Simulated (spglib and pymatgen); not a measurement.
Simulated powder pattern, Cu Kα, λ = 1.54184 Å (kinematic, ideal powder, no thermal factors, no anomalous dispersion; the 14 strongest lines at most, above 1 %, up to 2θ = 90°):

```
2θ (°)  I/Imax (%)
------  ----------
19.80           60
33.45           62
34.38           29
36.67           23
39.26           16
40.23           24
41.08          100
42.22           35
47.04           13
50.54           18
55.54           14
59.73           14
66.49           32
76.41           14
```

To which candidate does the pattern belong?
(A) Ca2GaCu2, Immm (No. 71), a = 4.2812 Å, b = 5.3419 Å, c = 8.9668 Å, α = β = γ = 90.00°
(B) EuGa3Cu, I-4m2 (No. 119), a = b = 4.2005 Å, c = 10.6319 Å, α = β = γ = 90.00°
(C) GaCuBr4, P-42c (No. 112), a = b = 5.7848 Å, c = 10.6288 Å, α = β = γ = 90.00°
(D) Ca(GaP)2, P6₃/mmc (No. 194), a = b = 3.8409 Å, c = 16.4000 Å, α = β = 90.00°, γ = 120.00°

A, Ca2GaCu2, Immm (No. 71), a = 4.2812 Å, b = 5.3419 Å, c = 8.9668 Å, α = β = γ = 90.00°

Other candidates: Ca(GaP)2, DFT-relaxed, Materials Project mp-1078849; GaCuBr4, DFT-relaxed, Materials Project mp-1212660; EuGa3Cu, DFT-relaxed, Materials Project mp-1225152.

Coordinates from mp-30472 of the Materials Project (computed, not measured). By spglib and pymatgen, symprec 0.01 Å.
